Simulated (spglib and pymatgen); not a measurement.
A powder of Ho2MgNi2 is tetragonal.

Simulated powder pattern, Cu Kα1, λ = 1.54056 Å (kinematic, ideal powder, no thermal factors, no anomalous dispersion; the 18 strongest lines at most, above 1 %, up to 2θ = 90°):

```csv
2θ (°),I/Imax (%)
17.19,21
24.17,9.3
24.40,13
27.33,22
34.61,23
36.81,100
39.04,23
49.51,11
51.66,13
53.27,10
57.48,6.2
57.81,16
59.31,10
64.79,10
74.36,8.6
74.65,10
75.68,7.1
84.31,9.0
```

### Question
Assign Miller indices and find the cell.

### Answer
Centring P, a = 7.2897 Å, b = 7.2897 Å, c = 3.6789 Å, α = 90.00°, β = 90.00°, γ = 90.00°. Lines: 17.19° (110), 24.17° (001), 24.40° (200), 27.33° (210), 34.61° (201), 36.81° (211), 39.04° (310), 49.51° (002), 51.66° (410), 53.27° (330), 57.48° (212), 57.81° (411), 59.31° (331), 64.79° (312), 74.36° (412), 74.65° (521), 75.68° (332), 84.31° (213). The structure behind the pattern has space group P4/mbm (No. 127); the lines alone need not fix it.

Coordinates from mp-1205562 of the Materials Project (computed, not measured). Analysis: spglib and pymatgen, 0.01 Å.
